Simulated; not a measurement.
# MgS/ZnSe: short-period superlattices, part 2 of 5

Wanted: band edges and complex bands along the stacking of MgS/ZnSe. The crystals are MgS zinc blende(001) and ZnSe zinc blende(001), on a common net of side 4.045 Å (+0.4 % and -0.3 % against typed lattice constants near PBE's). Layer spacings come from each crystal relaxed along the normal on that net, and the joins take bond lengths estimated from both crystals. The stacks are then relaxed. The first steps treat the bulk crystals alone. r2SCAN has lattice constants of its own, so the true strain differs.

r2SCAN DFT, plane waves, PAW files (the session's first sound run).

So far, gap on path (eV): step 3 (band edges, strain 0.0036, crystal MgS zinc blende(001)) 4.07.

**4. Relaxing along the normal, strain -0.0034, crystal ZnSe zinc blende(001)**

System of this step: ZnSe. It takes space group I-4m2 (No. 119, tetragonal). The conventional cell has a = 4.045 Å, b = 4.045 Å, c = 5.754 Å, α = 90.00°, β = 90.00°, γ = 90.00°. Nearest to Zn lie 4 Se at 2.48 Å. Nearest to Se lie 4 Zn at 2.48 Å. Farther neighbours and most contacts between anions are not listed.

The crystal is held to the common net and relaxed along the normal.

Input file input.yaml:

```yaml
crystal:
  lattice:
    - [4.045, 0.0, 0.0]
    - [0.0, 4.045, 0.0]
    - [0.0, 0.0, 5.7536542981]
  atoms:
    - { symbol: Zn, position: [0.0, 0.0, 0.0] }
    - { symbol: Se, position: [0.5, 0.0, 0.25] }
    - { symbol: Zn, position: [0.5, 0.5, 0.5] }
    - { symbol: Se, position: [0.0, 0.5, 0.75] }
kpoints:
  mp_grid: { grid: [6, 6, 4] }
scf:
  occupations: { method: fixed }
  max_iter: 120
hamiltonian:
  xc: r2scan
output: {}
relax:
  f_tol: 0.01
  max_steps: 40
  cell: { fix: [a, b, angles] }
```

The run is started by

```
$ dft run input.yaml --threads 4 --pin off --max-ram 10240MiB --backend cpu --events-out ev --progress --plain --runs-dir out
```

Numbers of over 12 decimals in the logs are rounded to 6 here.

The program printed:

```text
[...]
Crystal: 4 atoms, lattice volume = 94.141 Å³
Basis set: ecut = 500 eV, 2405 PW (Γ), exchange–correlation on 120×120×180 points (64 copies of the dense FFT grid, shifted against one another)
Bands: 34, of which v1, the nominal top of the filled ones, is band 28 counted from 1 (27 counted from 0)
Symmetry: 16 space group operations
[...]
k-points: 30 of 144 (time reversal used)
[...]
SCF iter   1: F=—  HF=-17610.982724 eV  |F-HF|=—  |Δ(HF+E_count)|=         —  Δρ=1.39e-2  dr2=8.38e-2  dr2_τ=1.01e-2  ethr=1.77e-3  ⟨swp⟩=4.8  Hψ=3779  notcnv=0  defer=108
[...]
SCF iter   8: F=-17610.972841 eV  HF=-17610.972841 eV  |F-HF|=9.39e-9  |Δ(HF+E_count)|=   6.78e-8  Δρ=5.67e-6  dr2=2.86e-8  dr2_τ=2.14e-10  ethr=1.79e-10  ⟨swp⟩=4.0  Hψ=3564  notcnv=0
SCF 1 converged in 8 iterations: F = -17610.972841 eV  dr2 = 2.86e-8
[...]
relax step   1: F+E_penalty+E_count = -17610.97284112 eV  Δ(F+E_penalty+E_count) = +0.000e0 eV  max|allowed force component| = 3.730e-17 eV/Å  Δτ_max = 0.0000 Å  P = -2.101 GPa  Ω = 94.141 Å³  fix = [a, b, alpha, beta, gamma]  reactions: a -2.017, b -2.017 GPa  (8 SCF iters, dr2 threshold 1.00e-7 eV, accepted)
Crystal: 4 atoms, lattice volume = 92.150 Å³
Basis set: ecut = 500 eV, 2373 PW (Γ), exchange–correlation on 120×120×180 points (64 copies of the dense FFT grid, shifted against one another)
[...]
SCF iter   7: F=-17610.990368 eV  HF=-17610.990368 eV  |F-HF|=3.10e-8  |Δ(HF+E_count)|=   2.03e-7  Δρ=9.51e-6  dr2=9.89e-8  dr2_τ=1.24e-9  ethr=7.14e-10  ⟨swp⟩=4.3  Hψ=3675  notcnv=0
SCF 2 converged in 7 iterations: F = -17610.990368 eV  dr2 = 9.89e-8
relax step   2: F+E_penalty+E_count = -17610.99036833 eV  Δ(F+E_penalty+E_count) = -1.753e-2 eV  max|allowed force component| = 5.725e-17 eV/Å  Δτ_max = 0.0000 Å  P = -0.849 GPa  Ω = 92.150 Å³  energy of the carried Pulay correction = +2.975e-4 eV  fix = [a, b, alpha, beta, gamma]  reactions: a -1.029, b -1.029 GPa  (7 SCF iters, dr2 threshold 4.00e-7 eV, accepted)
Crystal: 4 atoms, lattice volume = 91.606 Å³
Basis set: ecut = 500 eV, 2357 PW (Γ), exchange–correlation on 120×120×180 points (64 copies of the dense FFT grid, shifted against one another)
[...]
SCF iter   5: F=-17610.991255 eV  HF=-17610.991255 eV  |F-HF|=1.37e-8  |Δ(HF+E_count)|=   2.70e-7  Δρ=1.60e-5  dr2=1.66e-7  dr2_τ=4.49e-9  ethr=7.14e-10  ⟨swp⟩=5.0  Hψ=4383  notcnv=0
SCF 3 converged in 5 iterations: F = -17610.991255 eV  dr2 = 1.66e-7
relax step   3: F+E_penalty+E_count = -17610.99125461 eV  Δ(F+E_penalty+E_count) = -8.863e-4 eV  max|allowed force component| = 2.949e-17 eV/Å  Δτ_max = 0.0000 Å  P = -0.483 GPa  Ω = 91.606 Å³  energy of the carried Pulay correction = +3.799e-4 eV  fix = [a, b, alpha, beta, gamma]  reactions: a -0.732, b -0.732 GPa  (5 SCF iters, dr2 threshold 4.00e-7 eV, accepted)
[...]
SCF iter   7: F=-17610.990938 eV  HF=-17610.990938 eV  |F-HF|=3.64e-12  |Δ(HF+E_count)|=  4.00e-11  Δρ=9.49e-8  dr2=7.35e-12  dr2_τ=3.42e-13  ethr=1.00e-12  ⟨swp⟩=4.0  Hψ=3661  notcnv=0
SCF 4 converged in 7 iterations: F = -17610.990938 eV  dr2 = 7.35e-12
relax step   4: F+E_penalty+E_count = -17610.99093774 eV  Δ(F+E_penalty+E_count) = +3.169e-4 eV  max|allowed force component| = 3.730e-17 eV/Å  Δτ_max = 0.0000 Å  P = -0.488 GPa  Ω = 91.606 Å³  fix = [a, b, alpha, beta, gamma]  reactions: a -0.735, b -0.735 GPa  stress off target by 7.01e-3 GPa on what of the cell is left free  SCF on the basis re-selected at this cell (its energy is not comparable with the rows above)  (7 SCF iters)
[...]
SCF converged after 7 iterations
Free energy (F): -17610.990938 eV
[...]
Internal energy: -17610.990938 eV  (E = F + TS)
E sigma→0 (E₀):  -17610.990938 eV
Fermi energy:    6.430567 eV
[...]
--- Stress (GPa, compression-positive) ---
       -0.735006       0.000000       0.000000
        0.000000      -0.735006      -0.000000
        0.000000      -0.000000       0.007006
  P = ⅓ Tr σ = -0.4877 GPa (-4.877 kbar)
--- Relaxed structure (3 steps of the walk, 3 accepted, 1 SCFs on fresh bases) ---
[...]
cell:  # Å, volume = 91.6057 Å³
    - [4.045, 0.0, 0]
    - [0.0, 4.045, 0]
    - [0, 0, 5.598675]
  atoms:
    - { symbol: Zn, position: [0, 0, 0] }
    - { symbol: Se, position: [0.5, 0, 0.25] }
    - { symbol: Zn, position: [0.5, 0.5, 0.5] }
    - { symbol: Se, position: [0, 0.5, 0.750000] }
```

Elapsed: 18 s, on 4 threads of Arm Neoverse V1, shared host; peak memory 0.56 GiB.

Step by step:

```csv
step,energy less that of the first step (eV),largest force component (eV/Å),pressure (GPa),volume (Å³)
1,0.0000,0.0000,-2.10,94.14
2,-0.0175,0.0000,-0.85,92.15
3,-0.0184,0.0000,-0.48,91.61
4*,-0.0181,0.0000,-0.49,91.61
```

Relaxation steps marked * repeat the geometry before them on a plane-wave basis chosen anew for their cell, so energy and pressure can jump there.

Forces are held to the 16 operations that the run works with; a distortion that breaks them can't arise in this run.

| conventional cell, symmetrised | before | after | change |
| --- | --- | --- | --- |
| a (Å) | 4.045 | 4.045 | +0.0 % |
| b (Å) | 4.045 | 4.045 | +0.0 % |
| c (Å) | 5.754 | 5.599 | -2.7 % |
| volume (Å³/atom) | 23.54 | 22.90 | -2.7 % |

Final coordinates:

```xyz
4
Lattice="4.0450 0.0000 0.0000 0.0000 4.0450 0.0000 0.0000 0.0000 5.5987" Properties=species:S:1:pos:R:3 pbc="T T T"
Zn    0.0000    0.0000    0.0000
Se    2.0225    0.0000    1.3997
Zn    2.0225    2.0225    2.7993
Se    0.0000    2.0225    4.1990
```

Numbers from this step:

```
free energy  : -17610.9909 eV
Fermi energy : 6.431 eV
pressure     : -0.4877 GPa
```

**5. Band edges, strain -0.0034, crystal ZnSe zinc blende(001)**

The band edges of the next crystal.

Changes to input.yaml since step 4:

```diff
@@ -4,3 +4,3 @@
     - [0.0, 4.045, 0.0]
-    - [0.0, 0.0, 5.7536542981]
+    - [0.0, 0.0, 5.5986754972]
   atoms:
@@ -12,2 +12,3 @@
   mp_grid: { grid: [6, 6, 4] }
+  band_path: { path: [VBM, CBM], npoints: 24 }
 scf:
@@ -17,6 +18,7 @@
   xc: r2scan
-output: {}
-relax:
-  f_tol: 0.01
-  max_steps: 40
-  cell: { fix: [a, b, angles] }
+output:
+  eigenvalues: true
+checkpoint:
+  write: ZnSe.run
+  compress: false
+  write_wavefunctions: false
```

The program printed:

```text
[...]
Crystal: 4 atoms, lattice volume = 91.606 Å³
Basis set: ecut = 500 eV, 2357 PW (Γ), exchange–correlation on 120×120×180 points (64 copies of the dense FFT grid, shifted against one another)
Bands: 34, of which v1, the nominal top of the filled ones, is band 28 counted from 1 (27 counted from 0)
Symmetry: 16 space group operations
[...]
k-points: 30 of 144 (time reversal used)
[...]
SCF iter   1: F=—  HF=-17610.998535 eV  |F-HF|=—  |Δ(HF+E_count)|=         —  Δρ=1.40e-2  dr2=8.33e-2  dr2_τ=1.10e-2  ethr=1.77e-3  ⟨swp⟩=4.8  Hψ=3778  notcnv=0  defer=108
[...]
SCF iter   8: F=-17610.990938 eV  HF=-17610.990938 eV  |F-HF|=5.76e-9  |Δ(HF+E_count)|=   8.23e-8  Δρ=6.44e-6  dr2=3.27e-8  dr2_τ=2.62e-10  ethr=1.79e-10  ⟨swp⟩=7.9  Hψ=3772  notcnv=0
SCF 1 converged in 8 iterations: F = -17610.990938 eV  dr2 = 3.27e-8
[...]
SCF converged after 8 iterations
Free energy (F): -17610.990938 eV
[...]
Internal energy: -17610.990938 eV  (E = F + TS)
E sigma→0 (E₀):  -17610.990938 eV
Fermi energy:    6.430624 eV
[...]
--- Band table (eV; the first three rows and the last of 30) ---
  k-point 0: bands = [... 24 lower, 4.0932, 6.3533, 6.3533, 6.4306, 8.2133, 9.6657, 10.1147, 12.6974, ... 2 higher]
  k-point 1: bands = [... 24 lower, 4.3629, 5.1907, 5.9218, 5.9218, 9.5769, 9.9255, 10.4617, 11.8927, ... 2 higher]
  k-point 2: bands = [... 24 lower, 5.0706, 5.0706, 5.0706, 5.0706, 10.6478, 10.6478, 10.8941, 10.8941, ... 2 higher]
  k-point 29: bands = [... 24 lower, 3.6013, 3.6013, 3.6938, 3.6938, 12.3170, 12.3170, 12.5353, 12.5353, ... 2 higher]
```

Elapsed: 18 s, on 4 threads; peak memory 0.53 GiB; 68 s of CPU time.

This step gave:

* gap on the k-mesh: 1.783 eV
* gap on path: 1.783 eV, by band count; negative where bands overlap

Levels at VBM (eV): -6.72, -6.72, -6.71, -6.67, -6.46, -6.46, -6.33, -6.33, -6.27, -6.13, -4.73, -2.34, -2.34, -0.08, -0.08, 0.00, 1.78, 3.24, 3.68, 6.27, 6.28, 6.28.

The searched edges give 1.78 eV, as on the mesh.

**6. Relaxation, stack MgS 8 / ZnSe 4, atomic layers of each crystal 8×4**

System of this step: MgS (8) / ZnSe (4). The cell holds 12 atoms: 4 S, 4 Mg, 2 Se and 2 Zn. Cell: a = 4.045 Å, b = 4.045 Å, c = 16.709 Å, α = 90.0°, β = 90.0°, γ = 90.0°. Regions: 0: MgS, 8 atoms (4 S and 4 Mg); 1: ZnSe, 4 atoms (2 Se and 2 Zn). The structure's axis is c.

The stack is relaxed at a fixed cell, since the spacings at the joins were only estimated. The total length stays as laid.

Input file input.yaml:

```yaml
crystal:
  lattice:
    - [4.045, 0.0, 0.0]
    - [0.0, 4.045, 0.0]
    - [0.0, 0.0, 16.7094197662]
  atoms:
    - { symbol: S, position: [0.5, 0.0, 0.0] }
    - { symbol: Mg, position: [0.5, 0.5, 0.0834605699] }
    - { symbol: S, position: [0.0, 0.5, 0.1669211398] }
    - { symbol: Mg, position: [0.0, 0.0, 0.2503817096] }
    - { symbol: S, position: [0.5, 0.0, 0.3338422795] }
    - { symbol: Mg, position: [0.5, 0.5, 0.4173028494] }
    - { symbol: S, position: [0.0, 0.5, 0.5007634193] }
    - { symbol: Mg, position: [0.0, 0.0, 0.5842239891] }
    - { symbol: Se, position: [0.5, 0.0, 0.684663189] }
    - { symbol: Zn, position: [0.5, 0.5, 0.768428448] }
    - { symbol: Se, position: [0.0, 0.5, 0.852193707] }
    - { symbol: Zn, position: [0.0, 0.0, 0.935958966] }
kpoints:
  mp_grid: { grid: [6, 6, 2] }
scf:
  occupations: { method: fixed }
  max_iter: 120
hamiltonian:
  xc: r2scan
output:
  eigenvalues: false
  forces: true
relax:
  f_tol: 0.02
  max_steps: 40
```

The program printed:

```text
settings of this run that can trade accuracy for cost: output.eigenvalues: false. Do not mix this run's numbers with those of runs without the same settings; the input reference describes each key
[...]
Crystal: 12 atoms, lattice volume = 273.400 Å³
Basis set: ecut = 500 eV, 7013 PW (Γ), exchange–correlation on 120×120×500 points (64 copies of the dense FFT grid, shifted against one another)
Bands: 72, of which v1, the nominal top of the filled ones, is band 60 counted from 1 (59 counted from 0)
Symmetry: 4 space group operations
[...]
k-points: 32 of 72
[...]
SCF iter   1: F=—  HF=-28952.677491 eV  |F-HF|=—  |Δ(HF+E_count)|=         —  Δρ=9.68e-3  dr2=1.20e-1  dr2_τ=3.92e-2  ethr=1.77e-3  ⟨swp⟩=4.6  Hψ=6832  notcnv=0  defer=291
[...]
SCF iter   7: F=-28952.774595 eV  HF=-28952.774598 eV  |F-HF|=2.89e-6  |Δ(HF+E_count)|=   5.85e-6  Δρ=3.34e-5  dr2=2.17e-6  dr2_τ=4.35e-8  ethr=8.33e-9  ⟨swp⟩=5.0  Hψ=8388  notcnv=0
SCF 1 converged in 7 iterations: F = -28952.774595 eV  dr2 = 2.17e-6
[...]
relax step   1: F+E_penalty+E_count = -28952.77459484 eV  Δ(F+E_penalty+E_count) = +0.000e0 eV  max|allowed force component| = 9.092e-1 eV/Å  Δτ_max = 0.0000 Å  (7 SCF iters, dr2 threshold 1.00e-5 eV, accepted)
[...]
SCF iter   6: F=-28952.876346 eV  HF=-28952.876350 eV  |F-HF|=4.09e-6  |Δ(HF+E_count)|=   3.16e-5  Δρ=6.37e-5  dr2=1.66e-5  dr2_τ=2.15e-7  ethr=4.31e-8  ⟨swp⟩=3.0  Hψ=8871  notcnv=0
SCF 2 converged in 6 iterations: F = -28952.876346 eV  dr2 = 1.66e-5
[...]
relax step   2: F+E_penalty+E_count = -28952.87634592 eV  Δ(F+E_penalty+E_count) = -1.018e-1 eV  max|allowed force component| = 3.910e-1 eV/Å  Δτ_max = 0.1100 Å  (6 SCF iters, dr2 threshold 5.17e-5 eV, accepted)
SCF iter   1: F=—  HF=-28952.882759 eV  |F-HF|=—  |Δ(HF+E_count)|=         —  Δρ=1.98e-3  dr2=6.59e-3  dr2_τ=1.73e-2  ethr=6.18e-5  ⟨swp⟩=5.4  Hψ=4611  notcnv=0  defer=319
[...]
SCF iter   5: F=-28952.894263 eV  HF=-28952.894265 eV  |F-HF|=1.84e-6  |Δ(HF+E_count)|=   2.51e-6  Δρ=5.01e-5  dr2=6.22e-6  dr2_τ=1.43e-7  ethr=7.96e-9  ⟨swp⟩=5.0  Hψ=8535  notcnv=0
SCF 3 converged in 5 iterations: F = -28952.894263 eV  dr2 = 6.22e-6
relax step   3: F+E_penalty+E_count = -28952.89426304 eV  Δ(F+E_penalty+E_count) = -1.792e-2 eV  max|allowed force component| = 1.186e-1 eV/Å  Δτ_max = 0.0299 Å  (5 SCF iters, dr2 threshold 9.56e-6 eV, accepted)
[...]
relax step   4: F+E_penalty+E_count = -28952.89563722 eV  Δ(F+E_penalty+E_count) = -1.374e-3 eV  max|allowed force component| = 3.600e-2 eV/Å  Δτ_max = 0.0110 Å  (5 SCF iters, dr2 threshold 1.29e-6 eV, accepted)
SCF iter   1: F=—  HF=-28952.895803 eV  |F-HF|=—  |Δ(HF+E_count)|=         —  Δρ=2.28e-4  dr2=1.25e-4  dr2_τ=2.09e-4  ethr=1.55e-6  ⟨swp⟩=4.0  Hψ=4183  notcnv=0  defer=320
[...]
SCF iter   5: F=-28952.895772 eV  HF=-28952.895772 eV  |F-HF|=3.36e-8  |Δ(HF+E_count)|=   1.89e-7  Δρ=5.11e-6  dr2=6.74e-8  dr2_τ=1.76e-9  ethr=8.33e-11  ⟨swp⟩=3.1  Hψ=8687  notcnv=0
SCF 5 converged in 5 iterations: F = -28952.895772 eV  dr2 = 6.74e-8
relax step   5: F+E_penalty+E_count = -28952.89577170 eV  Δ(F+E_penalty+E_count) = -1.345e-4 eV  max|allowed force component| = 1.840e-2 eV/Å  Δτ_max = 0.0042 Å  (5 SCF iters, accepted)
[...]
SCF iter   2: F=-28952.895772 eV  HF=-28952.895772 eV  |F-HF|=1.86e-8  |Δ(HF+E_count)|=   2.28e-8  Δρ=3.22e-6  dr2=2.93e-8  dr2_τ=3.57e-10  ethr=5.62e-11  ⟨swp⟩=3.4  Hψ=6274  notcnv=0
SCF 6 converged in 2 iterations: F = -28952.895772 eV  dr2 = 2.93e-8
SCF converged after 2 iterations
Free energy (F): -28952.895772 eV
[...]
Internal energy: -28952.895772 eV  (E = F + TS)
E sigma→0 (E₀):  -28952.895772 eV
Fermi energy:    4.458013 eV
[...]
--- Forces (eV/Å), atoms counted from 1 ---
  atom   1  S      0.00000000     0.00000000    -0.00299252
  atom   2  Mg     0.00000000     0.00000000     0.00680589
  atom   3  S      0.00000000     0.00000000    -0.00913531
  atom   4  Mg     0.00000000     0.00000000     0.01113362
  atom   5  S      0.00000000     0.00000000    -0.01073041
  atom   6  Mg     0.00000000     0.00000000     0.01136112
  atom   7  S      0.00000000     0.00000000    -0.01172343
  atom   8  Mg     0.00000000     0.00000000     0.00272000
  atom   9  Se     0.00000000     0.00000000     0.00658990
  atom  10  Zn     0.00000000     0.00000000    -0.01196727
  atom  11  Se     0.00000000     0.00000000     0.01839547
  atom  12  Zn     0.00000000     0.00000000    -0.01029415
  max |Σ_I F_I| component: 1.63e-4 eV/Å
--- Relaxed structure (5 steps of the walk, 5 accepted, 0 SCFs on fresh bases) ---
  F+E_penalty+E_count = -28952.89577170 eV   max|allowed force component| = 1.840e-2 eV/Å
  atoms:
    - { symbol: S, position: [0.5, 0.0, 0.00448743] }
    - { symbol: Mg, position: [0.5, 0.5, 0.087087] }
    - { symbol: S, position: [0.0, 0.5, 0.170307] }
    - { symbol: Mg, position: [0.0, 0.0, 0.253231] }
    - { symbol: S, position: [0.5, 0.0, 0.336631] }
    - { symbol: Mg, position: [0.5, 0.5, 0.419543] }
    - { symbol: S, position: [0.0, 0.5, 0.503079] }
    - { symbol: Mg, position: [0.0, 0.0, 0.586395] }
    - { symbol: Se, position: [0.5, 0.0, 0.679073] }
    - { symbol: Zn, position: [0.5, 0.5, 0.762685] }
    - { symbol: Se, position: [0.0, 0.5, 0.846077] }
    - { symbol: Zn, position: [0.0, 0.0, 0.929545] }
[...]
```

It took 1.8 min on 4 threads; peak memory 1.4 GiB; 7 min of CPU time.

The steps of the relaxation:

```csv
step,energy less that of the first step (eV),largest force component (eV/Å)
1,0.0000,0.9092
2,-0.1018,0.3910
3,-0.1197,0.1186
4,-0.1210,0.0360
5,-0.1212,0.0184
```

The run keeps the 4 symmetry operations that it works with, so distortions that break them were not tested.

The atoms that moved most (Å):

```
atom     dx     dy      dz  length
Zn12  0.000  0.000  -0.107   0.107
Se11  0.000  0.000  -0.102   0.102
Zn10  0.000  0.000  -0.096   0.096
 Se9  0.000  0.000  -0.093   0.093
  S1  0.000  0.000   0.075   0.075
 Mg2  0.000  0.000   0.061   0.061
  S3  0.000  0.000   0.057   0.057
 Mg4  0.000  0.000   0.048   0.048
```

Numbers from this step:

| Property | Result |
| --- | --- |
| free energy | -28952.8958 eV |
| Fermi energy | 4.458 eV |

The largest force component on a free atom ends at 0.018 eV/Å.

[end of part 2 of 5]

[Logs are printed without paths, hosts, clocks, repeated set-up lines and the standing remarks that a program may print on its own settings, such as how far it seeks lower states.]

[Hosts, paths, dates, database ids (printed as entryN), source tags and the programs' standing remarks are cut or masked in the printed files.]
